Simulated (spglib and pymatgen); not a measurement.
```cif
data_Al16Ni4Tm4
_chemical_formula_sum 'Tm4 Al16 Ni4'
_space_group_name_H-M_alt 'Cmcm'
_space_group_IT_number 63
_space_group_name_Hall '-C 2c 2'
_cell_length_a 4.02020
_cell_length_b 15.17024
_cell_length_c 6.55046
_cell_angle_alpha 90.000
_cell_angle_beta 90.000
_cell_angle_gamma 90.000
loop_
_atom_site_label
_atom_site_type_symbol
_atom_site_symmetry_multiplicity
_atom_site_Wyckoff_symbol
_atom_site_fract_x
_atom_site_fract_y
_atom_site_fract_z
_atom_site_occupancy
Tm1 Tm 4 c 0.00000 0.11952 0.25000 1
Al1 Al 4 b 0.00000 0.50000 0.00000 1
Al2 Al 4 c 0.00000 0.07549 0.75000 1
Al3 Al 8 f 0.00000 0.31175 0.05290 1
Ni1 Ni 4 c 0.00000 0.22671 0.75000 1
```

Do the factor-group analysis of the Γ-point phonons.

Point group mmm, 12 atoms in the primitive cell, 36 modes. Γ = 5Ag + 4B1g + B2g + 5B3g + 2Au + 7B1u + 7B2u + 5B3u. Acoustic: B1u + B2u + B3u. IR active: 6B1u + 6B2u + 4B3u. Raman active: 5Ag + 4B1g + B2g + 5B3g. Silent: 2Au. (Labels as in phonopy's character tables, standard setting.)

The structure is the DFT-relaxed one (GGA, GGA+U or r2SCAN) of Materials Project entry mp-16518. Worked out with spglib and pymatgen to 0.01 Å.
